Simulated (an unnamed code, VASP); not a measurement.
# GaO (Ga2O2 bilayer, AB): VASP beside the unnamed code, part 2 of 2

Wanted: the spread between two codes on one cell, functional and k mesh. Of the first pair: The structure shown is the start of the unnamed-code relaxation below; VASP solves that cell, so the two are compared at the walk's first step.

VASP 6.6.1 and the unnamed code.

So far: Starting point; the unnamed code: relaxation, LDA.

## (3) VASP: single point, LDA, start cell, pair 1

Level of this step: LDA; plane waves and PAW (O, Ga_d) (VASP).

The same cell, functional (in two slightly different forms), mesh and smearing now go to VASP, with its own data sets.

Lines of VASP's logs that name or quote its potential files are left out.

Contents of INCAR:

```
SYSTEM = GaO
PREC = Accurate
ENCUT = 520
EDIFF = 1E-06
NELM = 120
ISMEAR = -1
SIGMA = 0.05
LREAL = .FALSE.
ALGO = Normal
GGA = PW92
NBANDS = 47
LORBIT = 11
LWAVE = .FALSE.
LCHARG = .FALSE.
ISIF = 2
LDIPOL = .TRUE.
IDIPOL = 3
DIPOL = 0.5 0.5 0.5
LVHAR = .TRUE.
LASPH = .TRUE.
GGA_COMPAT = .FALSE.
EFERMI = MIDGAP
NELMDL = -8
KPAR = 2
```

Contents of POSCAR:

```
GaO
1.0
    2.9796000000      0.0000000000      0.0000000000
   -1.4898000000      2.5804090000      0.0000000000
    0.0000000000      0.0000000000     53.1996660000
O Ga
4 4
Direct
    0.3333333979      0.6666667958      0.3956791759
    0.3333333979      0.6666667958      0.4727441898
    0.6666667312      0.3333334625      0.5272558102
    0.6666667312      0.3333334625      0.6043208241
    0.0000000646      0.0000001291      0.4112791986
    0.0000000646      0.0000001291      0.4571441482
    0.3333333979      0.6666667958      0.5428558330
    0.3333333979      0.6666667958      0.5887207826
```

Contents of KPOINTS:

```
Automatic mesh
0
Gamma
12 12 1
0 0 0
```

Potentials, in the order of the species: O and Ga_d (LDA family, release 64).

Started as:

```sh
> mpirun -np 2 vasp_std
```

Numbers of over 12 decimals in the logs are rounded to 6 here.

The program printed:

```text
[banner, memory and clock lines left out]
running    2 mpi-ranks, on    1 nodes
 distrk:  each k-point on    1 cores,    2 groups
 distr:  one band on    1 cores,    1 groups

 POSCAR found type information on POSCAR O Ga
 POSCAR found :  2 types and       8 ions
|                                                                             |
|               ----> ADVICE to this user running VASP <----                  |
|                                                                             |
|     You enforced a specific xc type in the INCAR file but a different       |
|     [... a line on the potential file left out ...]
|     I HOPE YOU KNOW WHAT YOU ARE DOING!                                     |
|                                                                             |

 LDA part: xc-table for (Slater(with rela. corr.)+PW92), standard interpolation
|                                                                             |
|           W    W    AA    RRRRR   N    N  II  N    N   GGGG   !!!           |
|           W    W   A  A   R    R  NN   N  II  NN   N  G    G  !!!           |
|           W    W  A    A  R    R  N N  N  II  N N  N  G       !!!           |
|           W WW W  AAAAAA  RRRRR   N  N N  II  N  N N  G  GGG   !            |
|           WW  WW  A    A  R   R   N   NN  II  N   NN  G    G                |
|           W    W  A    A  R    R  N    N  II  N    N   GGGG   !!!           |
|                                                                             |
|     One of the lattice vectors is very long (>50 A), but AMIN is rather     |
|     large. This can spoil convergence since charge sloshing might occur     |
|     along the long lattice vector. If problems with convergence are         |
|     observed, try to decrease AMIN to a smaller value (e.g. 0.01).          |
|     Note: This warning only applies if the self-consistency cycle is        |
|     used.                                                                   |
|                                                                             |

 POSCAR, INCAR and KPOINTS ok, starting setup
 FFT: planning ... GRIDC
 FFT: planning ... GRID_SOFT
 FFT: planning ... GRID
 WAVECAR not read
 entering main loop
       N       E                     dE             d eps       ncg     rms          rms(c)
DAV:   1     0.786534843836E+03    0.78653E+03   -0.35603E+04  1961   0.173E+03
DAV:   2     0.973586963374E+02   -0.68918E+03   -0.66566E+03  2317   0.451E+02
DAV:   3    -0.434655076391E+02   -0.14082E+03   -0.13825E+03  2192   0.186E+02
DAV:   4    -0.546960825995E+02   -0.11231E+02   -0.11156E+02  2384   0.583E+01
DAV:   5    -0.549345193031E+02   -0.23844E+00   -0.23799E+00  2246   0.881E+00
DAV:   6    -0.549433988055E+02   -0.88795E-02   -0.88789E-02  2611   0.168E+00
DAV:   7    -0.549435314214E+02   -0.13262E-03   -0.13260E-03  2454   0.184E-01
DAV:   8    -0.549435348384E+02   -0.34170E-05   -0.34165E-05  2612   0.278E-02    0.144E+01
DAV:   9    -0.490002833456E+02    0.59433E+01   -0.26147E+01  2917   0.516E+01    0.541E+00
DAV:  10    -0.489241127212E+02    0.76171E-01   -0.32070E+00  1964   0.124E+01    0.334E+00
DAV:  11    -0.488591089059E+02    0.65004E-01   -0.11400E+00  2555   0.119E+01    0.152E+00
DAV:  12    -0.488089209888E+02    0.50188E-01   -0.22567E-01  2455   0.788E+00    0.333E-01
DAV:  13    -0.488122091046E+02   -0.32881E-02   -0.48075E-02  2261   0.140E+00    0.122E-01
DAV:  14    -0.488121705465E+02    0.38558E-04   -0.21775E-03  2730   0.113E+00    0.481E-02
[...]
DAV:  21    -0.488127263533E+02   -0.26439E-04   -0.20321E-06  1609   0.216E-02    0.169E-03
DAV:  22    -0.488127508975E+02   -0.24544E-04   -0.14298E-06  1446   0.134E-02    0.204E-03
DAV:  23    -0.488127657842E+02   -0.14887E-04   -0.43633E-07  1396   0.585E-03    0.155E-03
DAV:  24    -0.488127789240E+02   -0.13140E-04   -0.36856E-07  1369   0.470E-03    0.557E-04
DAV:  25    -0.488127901147E+02   -0.11191E-04   -0.36266E-07  1393   0.572E-03    0.566E-04
DAV:  26    -0.488127932936E+02   -0.31789E-05   -0.10299E-07  1336   0.489E-03    0.474E-04
DAV:  27    -0.488127955226E+02   -0.22290E-05   -0.81953E-08  1316   0.165E-03    0.160E-04
DAV:  28    -0.488127963432E+02   -0.82064E-06   -0.28353E-08  1278   0.130E-03
   1 F= -.48812796E+02 E0= -.48812796E+02  d E =-.283792E-09
```

Hardware: 2 MPI ranks of Intel Xeon at 2.80GHz (Skylake/Cascade Lake), shared host.

From OUTCAR (step 3):

```text
ion  position               nearest neighbor table
   1  0.333  0.667  0.396-   5 1.91   5 1.91   5 1.91
   2  0.333  0.667  0.473-   6 1.91   6 1.91   6 1.91
   3  0.667  0.333  0.527-   7 1.91   7 1.91   7 1.91
   4  0.667  0.333  0.604-   8 1.91   8 1.91   8 1.91
   5  0.000  0.000  0.411-   1 1.91   1 1.91   1 1.91   6 2.44
   6  0.000  0.000  0.457-   2 1.91   2 1.91   2 1.91   5 2.44
   7  0.333  0.667  0.543-   3 1.91   3 1.91   3 1.91   8 2.44
   8  0.333  0.667  0.589-   4 1.91   4 1.91   4 1.91   7 2.44

  LATTYP: Found a hexagonal cell.
 ALAT       =     2.9796000000
 C/A-ratio  =    17.8546335079

 Subroutine GETGRP returns: Found  6 space group operations
 (whereof  6 operations were pure point group operations)

The static configuration has the point symmetry C_3v.

 Found     19 irreducible k-points:

   k-points           NKPTS =     19   k-points in BZ     NKDIM =     19   number of bands    NBANDS=     47

   dimension x,y,z NGX =    24 NGY =   24 NGZ =  400
   dimension x,y,z NGXF=    48 NGYF=   48 NGZF=  800

   ENCUT  =  520.0 eV  38.22 Ry    6.18 a.u.   5.54  5.54 98.92*2*pi/ulx,y,z

   NELECT =      76.0000    total number of electrons

 k-points in reciprocal lattice and weights: Automatic mesh
   0.00000000  0.00000000  0.00000000       0.007
   0.08333333  0.00000000  0.00000000       0.042
   0.16666667  0.00000000  0.00000000       0.042
   0.25000000  0.00000000  0.00000000       0.042
   0.33333333  0.00000000  0.00000000       0.042
   0.41666667  0.00000000  0.00000000       0.042
   0.50000000  0.00000000  0.00000000       0.021
   0.08333333  0.08333333  0.00000000       0.042
   0.16666667  0.08333333  0.00000000       0.083
[...]
0.33333333  0.25000000  0.00000000       0.083
   0.33333333  0.33333333  0.00000000       0.014

 dipolmoment           0.000000      0.000000      0.001489 electrons x Angstroem

 average (electrostatic) potential at core
       1 -80.5552       2 -80.5618       3 -80.5273       4 -80.5201       5 -75.0331
       6 -75.0316       7 -74.9969       8 -74.9980

 E-fermi :  -4.1389

 k-point     1 :       0.0000    0.0000    0.0000
  band No.  band energies     occupation
    ...
     34      -6.6701      2.00000
     35      -6.6411      2.00000
     36      -6.6411      2.00000
     37      -6.0244      2.00000
     38      -5.5410      2.00000
     39      -3.2139      0.00000
     40      -2.8062      0.00000
     41      -0.0223      0.00000
     42       0.1907      0.00000
     43       2.5294      0.00000
    ...

 k-point     2 :       0.0833    0.0000    0.0000
  band No.  band energies     occupation
    ...
     34      -6.7642      2.00000
     35      -6.7477      2.00000
     36      -6.7158      2.00000
     37      -5.8603      2.00000
     38      -5.4628      2.00000
     39      -2.8194      0.00000
     40      -2.4719      0.00000
     41       0.3098      0.00000
     42       0.5358      0.00000
     43       2.6695      0.00000
    ...

 k-point     3 :       0.1667    0.0000    0.0000
  band No.  band energies     occupation
    ...
     34      -6.9800      2.00000
     35      -6.9534      2.00000
     36      -6.9162      2.00000
     37      -5.6508      2.00000
     38      -5.3530      2.00000
     39      -2.0000      0.00000
     40      -1.7550      0.00000
     41       1.0219      0.00000
     42       1.2887      0.00000
     43       3.0592      0.00000
    ...

  Total        0.8475507      0.8475505     -3.7499080      0.0000000      0.0000000      0.0000000
  in kB        3.3198682      3.3198674    -14.6884437      0.0000000      0.0000000      0.0000000
  external PRESSURE =      -2.6829027 kB  Pullay stress =       0.0000000 kB

  energy-cutoff  :      520.00
  volume of cell :      409.03
      direct lattice vectors                 reciprocal lattice vectors
     2.979600000  0.000000000  0.000000000     0.335615519  0.193767732  0.000000000
    -1.489800000  2.580409000  0.000000000     0.000000000  0.387535464  0.000000000
     0.000000000  0.000000000 53.199666000     0.000000000  0.000000000  0.018797110

 POSITION                                       TOTAL-FORCE (eV/Angst)
 -----------------------------------------------------------------------------------
      0.00000      1.72027     21.05000        -0.000000     -0.000000      1.007002
      0.00000      1.72027     25.14983        -0.000000     -0.000000     -0.966430
      1.48980      0.86014     28.04983         0.000000     -0.000000      0.972989
      1.48980      0.86014     32.14967         0.000000      0.000000     -1.007078
      0.00000      0.00000     21.87992         0.000000      0.000000     -0.993467
      0.00000      0.00000     24.31992         0.000000      0.000000      1.019314
      0.00000      1.72027     28.87975         0.000000      0.000000     -1.025558
      0.00000      1.72027     31.31975         0.000000      0.000000      0.993228
 -----------------------------------------------------------------------------------
    total drift:                                0.000000     -0.001674     -0.000060

  FREE ENERGIE OF THE ION-ELECTRON SYSTEM (eV)
  ---------------------------------------------------
  free  energy   TOTEN  =       -48.8127963432 eV

  energy  without entropy=      -48.8127963430  energy(sigma->0) =      -48.81279634

 vacuum level on the upper side and lower side of the slab         2.783         2.748

 total charge
# of ion       s       p       d       tot
------------------------------------------
    1        1.560   3.429   0.000   4.989
    2        1.560   3.427   0.000   4.988
    3        1.560   3.428   0.000   4.988
    4        1.560   3.429   0.000   4.989
    5        0.831   0.834  10.142  11.808
    6        0.831   0.834  10.142  11.807
    7        0.831   0.834  10.142  11.807
    8        0.831   0.834  10.142  11.808
--------------------------------------------------
tot          9.564  17.050  40.569  67.183

[... 3 further parts left out ...]
```

## (4) Comparison

Known differences besides the potentials themselves: the unnamed code cuts the interaction across the vacuum, VASP repeats the sheet with a dipole correction (LDIPOL); the cutoff is 420 eV in the unnamed code and 520 eV in VASP; VASP's log shows a relativistic correction to its local exchange, the unnamed code's none. Total energies have different zeros and are not compared.

Forces (eV/Å; atoms numbered as in POSCAR):

```tsv
atom	unnamed code x, y, z	VASP x, y, z
O1	0.000, 0.000, 1.095	0.000, 0.000, 1.007
O2	0.000, 0.000, -1.053	0.000, 0.000, -0.966
O3	0.000, 0.000, 1.060	0.000, 0.000, 0.973
O4	0.000, 0.000, -1.095	0.000, 0.000, -1.007
Ga5	0.000, 0.000, -1.058	0.000, 0.000, -0.993
Ga6	0.000, 0.000, 1.086	0.000, 0.000, 1.019
Ga7	0.000, 0.000, -1.092	0.000, 0.000, -1.026
Ga8	0.000, 0.000, 1.058	0.000, 0.000, 0.993
```

The forces differ by 45 meV/Å r.m.s., which is 7.8 % of the r.m.s. force of 0.576 eV/Å (both taken over all components). Where the cell holds vacuum, a pressure given here is an average over it and none of the material.

## (5) the unnamed code: relaxation, LDA

This run makes the geometry at which the two programs are then compared.

The structure compared here is the end of the unnamed-code relaxation.

This is the run of step 2 again, met here at its other cell.

## (6) VASP: single point, LDA, relaxed cell, pair 2

The same cell, functional (in two slightly different forms), mesh and smearing now go to VASP, with its own data sets.

INCAR is that of step 3.

Contents of POSCAR:

```
GaO
1.0
    3.0311002548      0.0000000000      0.0000000000
   -1.5155501274      2.6250098221      0.0000000000
    0.0000000000      0.0000000000     53.1996657207
O Ga
4 4
Direct
    0.3333333333      0.6666666667      0.4043131619
    0.3333333333      0.6666666667      0.4771919240
    0.6666666666      0.3333333334      0.5228539307
    0.6666666666      0.3333333334      0.5956738635
    1.0000000000      0.0000000000      0.4177900414
    1.0000000000      0.0000000000      0.4637410901
    0.3333333333      0.6666666667      0.5362410006
    0.3333333333      0.6666666667      0.5821949878
```

KPOINTS is that of step 3.

Started as:

```sh
> mpirun -np 2 vasp_std
```

The program printed:

```text
[banner, memory and clock lines left out]
running    2 mpi-ranks, on    1 nodes
[...]
[... a notice as in an earlier step ...]

 LDA part: xc-table for (Slater(with rela. corr.)+PW92), standard interpolation
 [... a notice as in an earlier step ...]

 POSCAR, INCAR and KPOINTS ok, starting setup
[...]
entering main loop
       N       E                     dE             d eps       ncg     rms          rms(c)
DAV:   1     0.787393753665E+03    0.78739E+03   -0.35554E+04  1992   0.172E+03
DAV:   2     0.949359854713E+02   -0.69246E+03   -0.67036E+03  2319   0.449E+02
DAV:   3    -0.448621362752E+02   -0.13980E+03   -0.13805E+03  2230   0.185E+02
DAV:   4    -0.551562728440E+02   -0.10294E+02   -0.10226E+02  2345   0.562E+01
[...]
DAV:  27    -0.490785054167E+02   -0.20662E-05   -0.47228E-08  1365   0.278E-03    0.108E-04
DAV:  28    -0.490785067180E+02   -0.13013E-05   -0.27969E-08  1322   0.205E-03    0.936E-05
DAV:  29    -0.490785072994E+02   -0.58146E-06   -0.19654E-08  1330   0.201E-03
   1 F= -.49078507E+02 E0= -.49078507E+02  d E =-.357539E-07
```

From OUTCAR (step 6):

```text
  Total        0.9130551      0.9130551      0.2731059      0.0000000     -0.0000000      0.0000000
  in kB        3.4559499      3.4559499      1.0337168      0.0000000     -0.0000000      0.0000000
  external PRESSURE =       2.6485389 kB  Pullay stress =       0.0000000 kB

 POSITION                                       TOTAL-FORCE (eV/Angst)
 -----------------------------------------------------------------------------------
     -0.00000      1.75001     21.50933        -0.000000      0.000000     -0.086527
     -0.00000      1.75001     25.38645         0.000000      0.000000      0.087613
      1.51555      0.87500     27.81565         0.000000      0.000000     -0.086293
      1.51555      0.87500     31.68965         0.000000      0.000000      0.086479
      0.00000      0.00000     22.22629        -0.000000      0.000000      0.062429
      0.00000      0.00000     24.67087        -0.000000     -0.000000     -0.064913
     -0.00000      1.75001     28.52784        -0.000000      0.000000      0.063905
     -0.00000      1.75001     30.97258         0.000000     -0.000000     -0.062693
 -----------------------------------------------------------------------------------
    total drift:                                0.000000     -0.000001      0.000162

  FREE ENERGIE OF THE ION-ELECTRON SYSTEM (eV)
  ---------------------------------------------------
  free  energy   TOTEN  =       -49.0785072994 eV

  energy  without entropy=      -49.0785072637  energy(sigma->0) =      -49.07850728

[... 1 part as in an earlier step ...]

[... 2 further parts left out ...]
[key lines of the parts left out:]
E-fermi :  -3.6947
```

## (7) Side by side

The two programs side by side:

```tsv
quantity	unnamed code	VASP	difference
gap on the k mesh (eV)	1.510	1.508	+0.002
```

Forces (eV/Å; atoms numbered as in POSCAR):

```tsv
atom	unnamed code x, y, z	VASP x, y, z
O1	0.000, 0.000, -0.002	0.000, 0.000, -0.087
O2	0.000, 0.000, 0.003	0.000, 0.000, 0.088
O3	0.000, 0.000, -0.002	0.000, 0.000, -0.086
O4	0.000, 0.000, 0.002	0.000, 0.000, 0.086
Ga5	0.000, 0.000, -0.003	0.000, 0.000, 0.062
Ga6	0.000, 0.000, 0.003	0.000, 0.000, -0.065
Ga7	0.000, 0.000, -0.003	0.000, 0.000, 0.064
Ga8	0.000, 0.000, 0.003	0.000, 0.000, -0.063
```

The forces differ by 44 meV/Å r.m.s., where the r.m.s. force is 0.002 eV/Å in the unnamed code and 0.044 eV/Å in VASP: the atoms lie near their places of rest in the unnamed code, so a percentage would say little (all taken over all components). A gap on the mesh is an upper bound, since the band edges may lie between its points. Where the cell holds vacuum, a pressure given here is an average over it and none of the material.

## (8) Summary of results

```
r.m.s. force difference (single point, LDA, start cell, pair 1)   : 7.8 % of the r.m.s. force
r.m.s. force difference (single point, LDA, relaxed cell, pair 2) : 44 meV/Å
```

What this shows: The r.m.s. force difference is 44 meV/Å (single point, LDA, relaxed cell, pair 2), beyond the 12 meV/Å picked in this series as the mark of a large difference. What causes the difference of the single point, LDA, start cell, pair 1 pair stays open here. What causes the difference of the single point, LDA, relaxed cell, pair 2 pair stays open here. How closely two codes agree says nothing of how well the functional describes the real material.

[Lines on the potential files, build, host, timing and source positions are cut from VASP's logs without a mark.]

[Logs are printed without paths, hosts, clocks, repeated set-up lines and the standing remarks that a program may print on its own settings, such as how far it seeks lower states.]

[Hosts, paths, dates, database ids (printed as entryN), source tags and the programs' standing remarks are cut or masked in the printed files.]

[VASP runs that did not converge can be left out without a line of their own.]
